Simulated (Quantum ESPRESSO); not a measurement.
# 4H-SiC(11-20), H on both faces: a series in the number of layers, part 10 of 11

Aim: how the results for 4H-SiC(11-20), H on both faces change with the number of layers.

Quantum ESPRESSO 7.5; plane-wave DFT, PBE, GBRV ultrasoft pseudopotentials.

So far. Step 11 (Relaxing the ions, 3 layers): The relaxation lowers the energy by 6 meV an atom. Step 14 (Relaxation with pw.x, 4 layers): The relaxation lowers the energy by 5 meV an atom.

**15. SCF with pw.x, 4 layers**

File m2.f0.in:

```
&control
  prefix = 'm2.f0'
  outdir = './out'
  pseudo_dir = './pseudo'
  calculation = 'scf'
  tprnfor = .true.
  tefield = .true.
  dipfield = .true.
/
&system
  ibrav = 0
  nat = 48
  ntyp = 3
  ecutwfc = 40
  ecutrho = 200
  occupations = 'smearing'
  smearing = 'fd'
  degauss = 0.002
  edir = 3
  emaxpos = 0.97
  eopreg = 0.04
  eamp = 0.0
  nbnd = 76
/
&electrons
  conv_thr = 1e-09
  mixing_beta = 0.4
  electron_maxstep = 120
  mixing_mode = 'plain'
/
ATOMIC_SPECIES
  H   1.0080  h_pbe_v1.4.uspp.F.UPF
  Si  28.0850  si_pbe_v1.uspp.F.UPF
  C   12.0110  c_pbe_v1.2.uspp.F.UPF
CELL_PARAMETERS angstrom
  5.35750969300000 0.00000000000000 0.00000000000000
  0.00000000000000 10.12656324000000 0.00000000000000
  0.00000000000000 0.00000000000000 23.03195334945025
ATOMIC_POSITIONS crystal
  H   0.873247425300 0.954617445500 0.345720708400
  H   0.460307581900 0.204279892200 0.345819168900
  H   0.793419241300 0.454617445500 0.345720708400
  H   0.206359084800 0.704279892200 0.345819168900
  H   0.906846526200 0.223377805200 0.361398270600
  H   0.241253794000 0.470343984500 0.361419806000
  H   0.759820140400 0.723377805200 0.361398270600
  H   0.425412872700 0.970343984500 0.361419806000
  Si  0.001438241800 0.001049552700 0.399995095400
  Si  0.331681954800 0.250621197800 0.400129679100
  Si  0.665228424900 0.501049552700 0.399995095400
  Si  0.334984711800 0.750621197800 0.400129679100
  C   0.003084132000 0.186953514600 0.400722064500
  C   0.337849000500 0.435497471900 0.401056331500
  C   0.663582534700 0.686953514600 0.400722064500
  C   0.328817666100 0.935497471900 0.401056331500
  Si  0.501121724900 0.000060103000 0.466617511800
  Si  0.832509097100 0.250262098300 0.466574786900
  Si  0.165544941800 0.500060103000 0.466617511800
  Si  0.834157569500 0.750262098300 0.466574786900
  C   0.500460787400 0.187719412500 0.466410342700
  C   0.833327333600 0.437137004200 0.466328842900
  C   0.166205879300 0.687719412500 0.466410342700
  C   0.833339333000 0.937137004200 0.466328842900
  Si  0.001121724900 0.000060103000 0.533382488200
  Si  0.332509097100 0.250262098300 0.533425213100
  Si  0.665544941800 0.500060103000 0.533382488200
  Si  0.334157569500 0.750262098300 0.533425213100
  C   0.000460787400 0.187719412500 0.533589657300
  C   0.333327333600 0.437137004200 0.533671157100
  C   0.666205879300 0.687719412500 0.533589657300
  C   0.333339333000 0.937137004200 0.533671157100
  Si  0.501438241800 0.001049552700 0.600004904600
  Si  0.831681954800 0.250621197800 0.599870320900
  Si  0.165228424900 0.501049552700 0.600004904600
  Si  0.834984711800 0.750621197800 0.599870320900
  C   0.503084132000 0.186953514600 0.599277935500
  C   0.837849000500 0.435497471900 0.598943668500
  C   0.163582534700 0.686953514600 0.599277935500
  C   0.828817666100 0.935497471900 0.598943668500
  H   0.406846526200 0.223377805200 0.638601729400
  H   0.741253794000 0.470343984500 0.638580194000
  H   0.259820140400 0.723377805200 0.638601729400
  H   0.925412872700 0.970343984500 0.638580194000
  H   0.373247425300 0.954617445500 0.654279291600
  H   0.960307581900 0.204279892200 0.654180831100
  H   0.293419241300 0.454617445500 0.654279291600
  H   0.706359084800 0.704279892200 0.654180831100
K_POINTS automatic
  4 2 1 0 0 0
```

Started as:

```
$ OMP_NUM_THREADS=1 mpirun -n 4 pw.x -nk 1 -in m2.f0.in > m2.f0.out
```

The program printed:

```text
[banner, memory and clock lines left out]
Program PWSCF v.7.5 starts
[...]
number of electrons       =       144.00
     number of Kohn-Sham states=           76
     kinetic-energy cutoff     =      40.0000  Ry
     charge density cutoff     =     200.0000  Ry
[...]
number of k points=     6  Fermi-Dirac smearing, width (Ry)=  0.0020
[...]
Dense  grid:   402645 G-vectors     FFT dimensions: (  45,  90, 200)
[...]
negative rho (up, down):  3.945E-03 0.000E+00
[...]
Starting wfcs are  144 randomized atomic wfcs
[...]
negative rho (up, down):  3.395E-03 0.000E+00
[...]
estimated scf accuracy    <       8.18495495 Ry
[...]
negative rho (up, down):  3.804E-03 0.000E+00
[...]
estimated scf accuracy    <       0.52673467 Ry
[...]
negative rho (up, down):  4.342E-03 0.000E+00
[...]
estimated scf accuracy    <       0.13172676 Ry
[...]
negative rho (up, down):  4.716E-03 0.000E+00
[...]
estimated scf accuracy    <       0.01356672 Ry
[...]
negative rho (up, down):  4.830E-03 0.000E+00
[...]
estimated scf accuracy    <       0.00184310 Ry
[...]
negative rho (up, down):  4.893E-03 0.000E+00
[...]
estimated scf accuracy    <       0.00068428 Ry
[...]
negative rho (up, down):  4.932E-03 0.000E+00
[...]
estimated scf accuracy    <       0.00006163 Ry
[...]
negative rho (up, down):  4.956E-03 0.000E+00
[...]
estimated scf accuracy    <       0.00000236 Ry
[...]
negative rho (up, down):  4.970E-03 0.000E+00
[...]
estimated scf accuracy    <       0.00000137 Ry
[...]
negative rho (up, down):  4.979E-03 0.000E+00
[...]
estimated scf accuracy    <       0.00000003 Ry
[...]
negative rho (up, down):  4.985E-03 0.000E+00
[...]
estimated scf accuracy    <       0.00000003 Ry
[...]
negative rho (up, down):  4.988E-03 0.000E+00
[...]
estimated scf accuracy    <          2.4E-09 Ry
[...]
negative rho (up, down):  4.990E-03 0.000E+00
[...]
Total length         41.7831 bohr
[...]
estimated scf accuracy    <          3.3E-09 Ry
[...]
negative rho (up, down):  4.993E-03 0.000E+00
[...]
Computed dipole along edir(3) :
        Dipole                0.0000 Ry au,          0.0000 Debye
        Dipole field          0.0000 Ry au,
        Potential amp.       -0.0000 Ry
        Total length         41.7831 bohr
[...]
the Fermi energy is     1.1561 ev
!    total energy              =    -356.56272914 Ry
     estimated scf accuracy    <          2.2E-11 Ry
     smearing contrib. (-TS)   =       0.00000000 Ry
     internal energy E=F+TS    =    -356.56272914 Ry
[...]
one-electron contribution =   -4671.60841623 Ry
     hartree contribution      =    2372.42409862 Ry
     xc contribution           =    -140.66082199 Ry
     ewald contribution        =    2083.28241046 Ry
     electric field correction =       0.00000000 Ry
     convergence has been achieved in  14 iterations
     negative rho (up, down):  4.993E-03 0.000E+00
[...]
Total force =     0.003647     Total SCF correction =     0.000006
[...]
```

It took 7.8 min on 4 MPI ranks of Arm Neoverse N1, shared host; peak memory 2.2 GiB; 30 min of CPU time.

Numbers from this step:

| Quantity | Value |
| --- | --- |
| free energy | -4851.2831 eV |
| Fermi energy | 1.156 eV |
| dipole along the normal | 0 e·Å |
| valence top, on the run's zero | -1.255 eV |
| conduction bottom, on the run's zero | 2.196 eV |
| gap by band count | 3.451 eV |

**16. SCF with pw.x, 4 layers: field 0.1 V/Å**

m2.f1.in is the input of step 15 with these lines changed:

```diff
@@ -1,3 +1,3 @@
 &control
-  prefix = 'm2.f0'
+  prefix = 'm2.f1'
   outdir = './out'
@@ -21,3 +21,3 @@
   eopreg = 0.04
-  eamp = 0.0
+  eamp = 0.00194469
   nbnd = 76
@@ -29,2 +29,3 @@
   mixing_mode = 'plain'
+  startingpot = 'file'
 /
```

Started as:

```
$ cp -r out/m2.f0.save out/m2.f1.save
$ OMP_NUM_THREADS=1 mpirun -n 4 pw.x -nk 1 -in m2.f1.in > m2.f1.out
```

The program printed:

```text
[banner, memory and clock lines left out]
Program PWSCF v.7.5 starts
[...]
number of electrons       =       144.00
     number of Kohn-Sham states=           76
     kinetic-energy cutoff     =      40.0000  Ry
     charge density cutoff     =     200.0000  Ry
[...]
number of k points=     6  Fermi-Dirac smearing, width (Ry)=  0.0020
[...]
Dense  grid:   402645 G-vectors     FFT dimensions: (  45,  90, 200)
[...]
The initial density is read from file :
[...]
negative rho (up, down):  4.993E-03 0.000E+00
[...]
Starting wfcs are  144 randomized atomic wfcs
[...]
negative rho (up, down):  4.995E-03 0.000E+00
[...]
estimated scf accuracy    <       0.01770199 Ry
[...]
negative rho (up, down):  4.996E-03 0.000E+00
[...]
estimated scf accuracy    <       0.02663173 Ry
[...]
negative rho (up, down):  4.996E-03 0.000E+00
[...]
estimated scf accuracy    <       0.00018539 Ry
[...]
negative rho (up, down):  4.994E-03 0.000E+00
[...]
estimated scf accuracy    <       0.00002863 Ry
[...]
negative rho (up, down):  4.993E-03 0.000E+00
[...]
estimated scf accuracy    <       0.00000434 Ry
[...]
negative rho (up, down):  4.992E-03 0.000E+00
[...]
estimated scf accuracy    <       0.00000153 Ry
[...]
negative rho (up, down):  4.992E-03 0.000E+00
[...]
estimated scf accuracy    <       0.00000002 Ry
[...]
negative rho (up, down):  4.992E-03 0.000E+00
[...]
estimated scf accuracy    <       0.00000027 Ry
[...]
negative rho (up, down):  4.991E-03 0.000E+00
[...]
estimated scf accuracy    <       0.00000002 Ry
[...]
negative rho (up, down):  4.991E-03 0.000E+00
[...]
Computed dipole along edir(3) :
        Dipole                0.3799 Ry au,          0.9656 Debye
        Dipole field          0.0006 Ry au,
        E field amplitude [Ha a.u.]:  1.9447E-03
        Potential amp.        0.1152 Ry
        Total length         41.7831 bohr
[...]
the Fermi energy is     1.1856 ev
!    total energy              =    -356.56346843 Ry
     estimated scf accuracy    <          4.6E-10 Ry
     smearing contrib. (-TS)   =       0.00000000 Ry
     internal energy E=F+TS    =    -356.56346843 Ry
[...]
one-electron contribution =   -4671.60473414 Ry
     hartree contribution      =    2372.42079457 Ry
     xc contribution           =    -140.66067681 Ry
     ewald contribution        =    2083.28241046 Ry
     electric field correction =      -0.00126251 Ry
     convergence has been achieved in  10 iterations
     negative rho (up, down):  4.991E-03 0.000E+00
[...]
Total force =     0.009605     Total SCF correction =     0.000061
[...]
```

The job ended after 6.5 min (4 MPI ranks; peak memory 2.2 GiB; 26 min of CPU time).

Read from the output:

| Property | Result |
| --- | --- |
| free energy | -4851.2931 eV |
| Fermi energy | 1.186 eV |
| dipole along the normal | 0.2010 e·Å |
| valence top, on the run's zero | -1.238 eV |
| conduction bottom, on the run's zero | 2.205 eV |
| gap by band count | 3.443 eV |

**17. Relaxing the ions, 5 layers**

System of this step: 4H-SiC(11-20), H on both faces, 5 layers. The cell holds 56 atoms: 16 H, 20 Si and 20 C. Its edges and angles: a = 5.358 Å, b = 10.127 Å, c = 24.579 Å, α = 90.0°, β = 90.0°, γ = 90.0°. Vacuum lies along c.

File m3.relax.in:

```
&control
  prefix = 'm3.relax'
  outdir = './out'
  pseudo_dir = './pseudo'
  nstep = 80
  forc_conv_thr = 0.0006
  calculation = 'relax'
/
&system
  ibrav = 0
  nat = 56
  ntyp = 3
  ecutwfc = 40
  ecutrho = 200
  occupations = 'smearing'
  smearing = 'fd'
  degauss = 0.002
/
&electrons
  conv_thr = 1e-08
  mixing_beta = 0.4
  electron_maxstep = 120
  mixing_mode = 'plain'
/
&ions
/
ATOMIC_SPECIES
  H   1.0080  h_pbe_v1.4.uspp.F.UPF
  Si  28.0850  si_pbe_v1.uspp.F.UPF
  C   12.0110  c_pbe_v1.2.uspp.F.UPF
CELL_PARAMETERS angstrom
  5.35750969300000 0.00000000000000 0.00000000000000
  0.00000000000000 10.12656324000000 0.00000000000000
  0.00000000000000 0.00000000000000 24.57873235195025
ATOMIC_POSITIONS crystal
  H   0.870749100900 0.951530912900 0.325332999128
  H   0.462584232400 0.201530912900 0.325332999128
  H   0.795917565700 0.451530912900 0.325332999121
  H   0.204082434300 0.701530912900 0.325332999121
  H   0.901523124500 0.224428828300 0.336952950754
  H   0.234856457900 0.474428828300 0.336952950749
  H   0.765143542100 0.724428828300 0.336952950749
  H   0.431810208800 0.974428828300 0.336952950754
  Si  0.000000000000 0.000000000000 0.374136795959
  Si  0.333333333300 0.250000000000 0.374136795959
  Si  0.666666666700 0.500000000000 0.374136795959
  Si  0.333333333300 0.750000000000 0.374136795959
  C   0.000000000000 0.187500000000 0.374136795959
  C   0.333333333300 0.437500000000 0.374136795959
  C   0.666666666700 0.687500000000 0.374136795959
  C   0.333333333300 0.937500000000 0.374136795959
  Si  0.500000000000 0.000000000000 0.437068397978
  Si  0.833333333300 0.250000000000 0.437068397978
  Si  0.166666666700 0.500000000000 0.437068397978
  Si  0.833333333300 0.750000000000 0.437068397978
  C   0.500000000000 0.187500000000 0.437068397978
  C   0.833333333300 0.437500000000 0.437068397978
  C   0.166666666700 0.687500000000 0.437068397978
  C   0.833333333300 0.937500000000 0.437068397978
  Si  0.000000000000 0.000000000000 0.499999999997
  Si  0.333333333300 0.250000000000 0.499999999997
  Si  0.666666666700 0.500000000000 0.499999999997
  Si  0.333333333300 0.750000000000 0.499999999997
  C   0.000000000000 0.187500000000 0.499999999997
  C   0.333333333300 0.437500000000 0.499999999997
  C   0.666666666700 0.687500000000 0.499999999997
  C   0.333333333300 0.937500000000 0.499999999997
  Si  0.500000000000 0.000000000000 0.562931602016
  Si  0.833333333300 0.250000000000 0.562931602016
  Si  0.166666666700 0.500000000000 0.562931602016
  Si  0.833333333300 0.750000000000 0.562931602016
  C   0.500000000000 0.187500000000 0.562931602016
  C   0.833333333300 0.437500000000 0.562931602016
  C   0.166666666700 0.687500000000 0.562931602016
  C   0.833333333300 0.937500000000 0.562931602016
  Si  0.000000000000 0.000000000000 0.625863204034
  Si  0.333333333300 0.250000000000 0.625863204034
  Si  0.666666666700 0.500000000000 0.625863204034
  Si  0.333333333300 0.750000000000 0.625863204034
  C   0.000000000000 0.187500000000 0.625863204034
  C   0.333333333300 0.437500000000 0.625863204034
  C   0.666666666700 0.687500000000 0.625863204034
  C   0.333333333300 0.937500000000 0.625863204034
  H   0.901523124500 0.224428828300 0.663047049239
  H   0.234856457900 0.474428828300 0.663047049244
  H   0.765143542100 0.724428828300 0.663047049244
  H   0.431810208800 0.974428828300 0.663047049239
  H   0.870749100900 0.951530912900 0.674667000866
  H   0.462584232400 0.201530912900 0.674667000866
  H   0.795917565700 0.451530912900 0.674667000872
  H   0.204082434300 0.701530912900 0.674667000872
K_POINTS automatic
  4 2 1 0 0 0
```

Started as:

```
$ OMP_NUM_THREADS=1 mpirun -n 4 pw.x -nk 1 -in m3.relax.in > m3.relax.out
```

The program printed:

```text
[banner, memory and clock lines left out]
Program PWSCF v.7.5 starts

          URL

     Message from routine setup:
     using ibrav=0 with symmetry is DISCOURAGED, use correct ibrav instead

     bravais-lattice index     =            0
     lattice parameter (alat)  =      10.1242  a.u.
     unit-cell volume          =    8998.7280 (a.u.)^3
     number of atoms/cell      =           56
     number of atomic types    =            3
     number of electrons       =       176.00
     number of Kohn-Sham states=          106
     kinetic-energy cutoff     =      40.0000  Ry
     charge density cutoff     =     200.0000  Ry
     scf convergence threshold =      1.0E-08
     mixing beta               =       0.4000
     number of iterations used =            8  plain     mixing
     energy convergence thresh.=      1.0E-04
     force convergence thresh. =      6.0E-04
     Exchange-correlation= SLA  PW   PBE  PBE
                           (   1   4   3   4   0   0   0)
     nstep                     =           80

     celldm(1)=  10.124226  celldm(2)=   0.000000  celldm(3)=   0.000000
     celldm(4)=   0.000000  celldm(5)=   0.000000  celldm(6)=   0.000000

     crystal axes: (cart. coord. in units of alat)
               a(1) = (   1.000000   0.000000   0.000000 )
               a(2) = (   0.000000   1.890162   0.000000 )
               a(3) = (   0.000000   0.000000   4.587716 )

     reciprocal axes: (cart. coord. in units 2 pi/alat)
               b(1) = (  1.000000  0.000000  0.000000 )
               b(2) = (  0.000000  0.529055  0.000000 )
               b(3) = (  0.000000  0.000000  0.217973 )

     PseudoPot. # 1 for H  read from file:
     ./pseudo/h_pbe_v1.4.uspp.F.UPF
     Pseudo is Ultrasoft, Zval =  1.0
     Generated by new atomic code, or converted to UPF format
     Using radial grid of  615 points,  2 beta functions with:
                l(1) =   0
                l(2) =   0
     Q(r) pseudized with  8 coefficients,  rinner =    0.700

     PseudoPot. # 2 for Si read from file:
     ./pseudo/si_pbe_v1.uspp.F.UPF
     Pseudo is Ultrasoft + core correction, Zval =  4.0
     Generated by new atomic code, or converted to UPF format
     Using radial grid of  899 points,  6 beta functions with:
                l(1) =   0
                l(2) =   0
                l(3) =   1
                l(4) =   1
                l(5) =   2
                l(6) =   2
     Q(r) pseudized with  8 coefficients,  rinner =    0.900   0.900   0.900
                                                       0.900   0.900

     PseudoPot. # 3 for C  read from file:
     ./pseudo/c_pbe_v1.2.uspp.F.UPF
     Pseudo is Ultrasoft + core correction, Zval =  4.0
     Generated by new atomic code, or converted to UPF format
[...]
H                0.4625771740        0.2027654936        0.3242542934
H                0.7958144942        0.4525839578        0.3242271933
H                0.2040894927        0.7027654936        0.3242542934
H                0.9058393682        0.2232364633        0.3383218048
H                0.2404450632        0.4714544344        0.3384635464
H                0.7608272984        0.7232364633        0.3383218048
H                0.4262216035        0.9714544344        0.3384635464
Si               0.0015180746        0.0010099388        0.3744989374
Si               0.3308927324        0.2508864757        0.3744938235
Si               0.6651485921        0.5010099388        0.3744989374
Si               0.3357739342        0.7508864757        0.3744938235
C                0.0021927951        0.1870249928        0.3751851693
C                0.3372210965        0.4358918457        0.3754676952
C                0.6644738716        0.6870249928        0.3751851693
C                0.3294455701        0.9358918457        0.3754676952
Si               0.5015607562        0.0003900712        0.4370969872
Si               0.8312889398        0.2504565667        0.4370849863
Si               0.1651059105        0.5003900712        0.4370969872
Si               0.8353777268        0.7504565667        0.4370849863
C                0.4988437371        0.1881380768        0.4368149388
C                0.8323741535        0.4374747791        0.4368669466
C                0.1678229296        0.6881380768        0.4368149388
C                0.8342925131        0.9374747791        0.4368669466
Si               0.0009729110        0.0001089886        0.5000000000
Si               0.3317665856        0.2501184266        0.5000000000
Si               0.6656937557        0.5001089886        0.5000000000
Si               0.3349000810        0.7501184266        0.5000000000
C               -0.0018108294        0.1882406702        0.5000000000
C                0.3317225608        0.4377446876        0.5000000000
C                0.6684774961        0.6882406702        0.5000000000
C                0.3349441058        0.9377446876        0.5000000000
Si               0.5015607562        0.0003900712        0.5629030128
Si               0.8312889398        0.2504565667        0.5629150137
Si               0.1651059105        0.5003900712        0.5629030128
Si               0.8353777268        0.7504565667        0.5629150137
C                0.4988437371        0.1881380768        0.5631850612
C                0.8323741535        0.4374747791        0.5631330534
C                0.1678229296        0.6881380768        0.5631850612
C                0.8342925131        0.9374747791        0.5631330534
Si               0.0015180746        0.0010099388        0.6255010626
Si               0.3308927324        0.2508864757        0.6255061765
Si               0.6651485921        0.5010099388        0.6255010626
Si               0.3357739342        0.7508864757        0.6255061765
C                0.0021927951        0.1870249928        0.6248148307
C                0.3372210965        0.4358918457        0.6245323048
C                0.6644738716        0.6870249928        0.6248148307
C                0.3294455701        0.9358918457        0.6245323048
H                0.9058393682        0.2232364633        0.6616781952
H                0.2404450632        0.471454
[key lines of the parts left out:]
!    total energy              =    -441.03063855 Ry
the Fermi energy is     0.2140 ev
convergence has been achieved in   8 iterations
```

It took 84 min on 4 MPI ranks; peak memory 2.6 GiB.

The run was cut off at the time limit before the relaxation met all its tests.

(Part 10 of 11 ends here.)

[Logs are printed without paths, hosts, clocks, repeated set-up lines and the standing remarks that a program may print on its own settings, such as how far it seeks lower states.]

[Hosts, paths, dates, database ids (printed as entryN), source tags and the programs' standing remarks are cut or masked in the printed files.]

[Maps of the electrostatic potential energy from the unnamed code leave out the sawtooth potential of an applied field or a dipole correction, so their vacuum need not be flat; planar profiles and work functions include it.]
